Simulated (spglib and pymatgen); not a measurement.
**Pr6Fe13Si in I4/mcm**

```cif
data_Fe52Pr24Si4
_chemical_formula_sum 'Pr24 Fe52 Si4'
_space_group_name_H-M_alt 'I4/mcm'
_space_group_IT_number 140
_space_group_name_Hall '-I 4 2c'
_cell_length_a 8.04177
_cell_length_b 8.04177
_cell_length_c 23.20738
_cell_angle_alpha 90.000
_cell_angle_beta 90.000
_cell_angle_gamma 90.000
loop_
_atom_site_label
_atom_site_type_symbol
_atom_site_symmetry_multiplicity
_atom_site_Wyckoff_symbol
_atom_site_fract_x
_atom_site_fract_y
_atom_site_fract_z
_atom_site_occupancy
Pr1 Pr 16 l 0.33347 0.16653 0.18896 1
Pr2 Pr 8 f 0.00000 0.00000 0.10883 1
Fe1 Fe 16 l 0.11290 0.38710 0.09449 1
Fe2 Fe 16 l 0.32128 0.17872 0.05926 1
Fe3 Fe 4 d 0.00000 0.50000 0.00000 1
Fe4 Fe 16 k 0.06618 0.20893 0.00000 1
Si1 Si 4 a 0.00000 0.00000 0.25000 1
```

### Question
Decompose the zone-centre vibrations into irreducible representations and say which are IR or Raman active.

### Answer
Point group 4/mmm, 40 atoms in the primitive cell, 120 modes. Γ = 9A1g + 7A2g + 5B1g + 8B2g + 14Eg + 5A1u + 10A2u + 8B1u + 4B2u + 18Eu. Acoustic: A2u + Eu. IR active: 9A2u + 17Eu. Raman active: 9A1g + 5B1g + 8B2g + 14Eg. Silent: 7A2g + 5A1u + 8B1u + 4B2u. (Labels as in phonopy's character tables, standard setting.)

The structure is the DFT-relaxed one (GGA, GGA+U or r2SCAN) of Materials Project entry mp-9537. Analysis: spglib and pymatgen, 0.01 Å.
